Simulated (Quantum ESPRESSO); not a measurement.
Cs$_{2}$LiSbBr$_{6}$, space group Fm-3m (No. 225):

```
CELL_PARAMETERS angstrom
      0.00000     5.62939     5.62939
      5.62939     0.00000     5.62939
      5.62939     5.62939     0.00000
ATOMIC_POSITIONS crystal
  Cs 0.75000 0.75000 0.75000
  Cs 0.25000 0.25000 0.25000
  Li 0.50000 0.50000 0.50000
  Sb 0.00000 0.00000 0.00000
  Br 0.74886 0.25114 0.25114
  Br 0.25114 0.74886 0.74886
  Br 0.25114 0.74886 0.25114
  Br 0.74886 0.25114 0.74886
  Br 0.25114 0.25114 0.74886
  Br 0.74886 0.74886 0.25114
```
The geometry is a computed Materials Project entry, not a measured one. It is Cs2LiSbBr6 in Fm-3m; whether this form has been observed was not checked. Stability against distortions was not tested.

```json
[
 {"site": "Cs", "Wyckoff letter": "c", "site symmetry": "-43m"},
 {"site": "Li", "Wyckoff letter": "b", "site symmetry": "m-3m"},
 {"site": "Sb", "Wyckoff letter": "a", "site symmetry": "m-3m"},
 {"site": "Br", "Wyckoff letter": "e", "site symmetry": "4mm"}
]
```

Cores are frozen. Against all-electron runs on small test molecules, this scheme's |Vzz| missed by −5 % on Br.

**Question.** Where does symmetry force the field gradient to vanish or to be axial, and what does PBE PAW (JTH datasets; density from pw.x of a modified build of Quantum ESPRESSO, gradients reconstructed from it by a script) give?

**Answer.** 
```csv
site,by symmetry,Vzz (a.u.),η_Q
Cs,vanishes (cubic site),0,–
Li,vanishes (cubic site),0,–
Sb,vanishes (cubic site),0,–
Br,"axial, η = 0 (an axis of order 3 or more)",2.730,0.00
```
